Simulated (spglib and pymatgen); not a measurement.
Total pair distribution g(r) of the ideal crystal, all pairs weighted alike, broadened by a Gaussian of σ = 0.08 Å:

```
r (Å) | g(r)
      2.6 |  0.00
      2.7 |  0.03
      2.8 | ## 0.44
      2.9 | ######### 1.99
      3.0 | ################ 3.57
      3.1 | ########### 2.42
      3.2 | ## 0.49
      3.3 | # 0.25
      3.4 | ############ 2.66
      3.5 | ############################## 6.62
      3.6 | ################## 4.06
      3.7 | ###### 1.28
      3.8 | # 0.28
      3.9 |  0.02
      4.0 |  0.00
      4.1 |  0.00
      4.2 |  0.00
      4.3 |  0.00
      4.4 |  0.00
      4.5 |  0.00
      4.6 |  0.00
      4.7 |  0.01
      4.8 |  0.08
      4.9 | # 0.15
      5.0 | # 0.31
      5.1 | ######## 1.80
      5.2 | ############# 2.86
      5.3 | ##### 1.16
      5.4 | ###### 1.29
      5.5 | ############# 2.97
      5.6 | ######### 1.99
      5.7 | ## 0.34
      5.8 | # 0.18
      5.9 | ####### 1.51
      6.0 | ############## 3.02
```

Pick the candidate that matches the pair distribution.
(A) MgO, Fm-3m (No. 225), a = b = c = 4.1940 Å, α = β = γ = 90.00°
(B) HoMg2, P6₃/mmc (No. 194), a = b = 6.0032 Å, c = 9.7790 Å, α = β = 90.00°, γ = 120.00°
(C) Mg2Si, Fm-3m (No. 225), a = b = c = 6.3396 Å, α = β = γ = 90.00°
(D) MgSe, P6₃mc (No. 186), a = b = 4.2215 Å, c = 6.8167 Å, α = β = 90.00°, γ = 120.00°

B, HoMg2, P6₃/mmc (No. 194), a = b = 6.0032 Å, c = 9.7790 Å, α = β = 90.00°, γ = 120.00°

Other candidates: MgSe, DFT-relaxed, Materials Project mp-1018040; MgO, DFT-relaxed, Materials Project mp-1265; Mg2Si, DFT-relaxed, Materials Project mp-1367.

Coordinates from mp-13499 of the Materials Project (computed, not measured). By spglib and pymatgen, symprec 0.01 Å.
